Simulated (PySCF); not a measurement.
Gas-phase reaction: I₂ + BrCl ⇌ IBr + ICl

Energies from PySCF, thermal terms from the rigid-rotor harmonic-oscillator model, ideal gas at 1 bar. † marks an energy on the PBE0/def2-TZVP geometry and frequencies; other levels use their own. MP2 and CCSD(T) freeze the core. All species are closed-shell singlets. I: scalar-relativistic def2 core potential, no spin-orbit coupling. Br: all electrons, no relativistic terms. MP2 isn't extrapolated to the basis-set limit; its ΔH°(298 K) is -11.2 kJ in def2-SVP and -12.7 kJ in def2-TZVPP. CCSD(T) isn't extrapolated to the basis-set limit; its ΔH°(298 K) is -11.4 kJ in def2-SVP and -14.8 kJ in def2-TZVPP. The harmonic model lacks anharmonicity and excited electronic states, which grow with temperature; levels with a mode under 35 cm⁻¹ are left out.

```tsv
level	ΔE electronic, kJ	ΔH°(298 K), kJ	ΔS°(298 K), J/K	ΔG°(1200 K), kJ
CCSD(T)/def2-SVP†	-11	-11	6	-18
HF/def2-TZVP†	-17	-17	6	-24
M06-2X/def2-TZVP†	-13	-13	6	-20
MP2/def2-SVP†	-11	-11	6	-18
PBE0/def2-QZVP†	-15	-15	6	-22
PBE0/def2-TZVP	-14	-14	6	-21
LDA/def2-TZVP†	-13	-13	6	-20
ωB97M-V/def2-TZVP†	-16	-16	6	-23
ωB97X-V/def2-TZVP†	-16	-17	6	-23
```
ΔH° is lowest at HF/def2-TZVP† and highest at MP2/def2-SVP†. No reference value is set beside these.
